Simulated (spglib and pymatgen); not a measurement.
Space group Pnma (No. 62); a = 8.2584 Å, b = 4.8529 Å, c = 9.5776 Å, α = 90.00°, β = 90.00°, γ = 90.00°

| atom | site | symmetry | x | y | z |
|---|---|---|---|---|---|
| Ba | 4c | .m. | 0.2642 | 0.2500 | 0.1211 |
| Br | 4c | .m. | 0.0285 | 0.2500 | 0.8293 |
| Cl | 4c | .m. | 0.1427 | 0.2500 | 0.4320 |

Task: List the strongest reflections for neutron radiation (λ = 1.5401 Å).

Result: Simulated powder pattern, neutron, λ = 1.5401 Å (kinematic, ideal powder, no thermal factors, coherent scattering alone; the 30 strongest lines at most, above 1 %, up to 2θ = 90°):

| 2θ (°) | d (Å) | I/Imax (%) | hkl |
|---|---|---|---|
| 28.29 | 3.151 | 100 | (112) |
| 28.35 | 3.145 | 52 | (210) |
| 29.87 | 2.988 | 79 | (211) |
| 29.97 | 2.978 | 26 | (103) |
| 33.56 | 2.667 | 59 | (013) |
| 33.84 | 2.646 | 43 | (301) |
| 35.32 | 2.538 | 26 | (113) |
| 35.50 | 2.526 | 21 | (203) |
| 37.01 | 2.426 | 62 | (020) |
| 37.65 | 2.387 | 32 | (302) |
| 48.33 | 1.881 | 22 | (123) |
| 51.01 | 1.788 | 42 | (321) |
| 52.22 | 1.750 | 21 | (223) |
| 53.82 | 1.701 | 34 | (322) |
| 54.11 | 1.693 | 55 | (314) |
| 59.87 | 1.543 | 49 | (511) |
| 61.47 | 1.507 | 26 | (132) |
| 62.34 | 1.488 | 22 | (231) |
| 64.51 | 1.443 | 20 | (033) |
| 66.06 | 1.413 | 22 | (225) |
| 69.00 | 1.360 | 21 | (504) |
| 72.62 | 1.300 | 21 | (117) |
| 78.80 | 1.213 | 19 | (040) |
| 79.43 | 1.205 | 32 | (334) |
| 80.81 | 1.188 | 18 | (621)+(317) |
| 80.97 | 1.186 | 34 | (524) |
| 84.31 | 1.147 | 32 | (531) |
| 86.85 | 1.120 | 20 | (426) |
| 86.98 | 1.119 | 20 | (218) |
| 88.58 | 1.103 | 20 | (341) |

The structure is the DFT-relaxed one (GGA, GGA+U or r2SCAN) of Materials Project entry mp-1012551. Analysis: spglib and pymatgen, 0.01 Å.
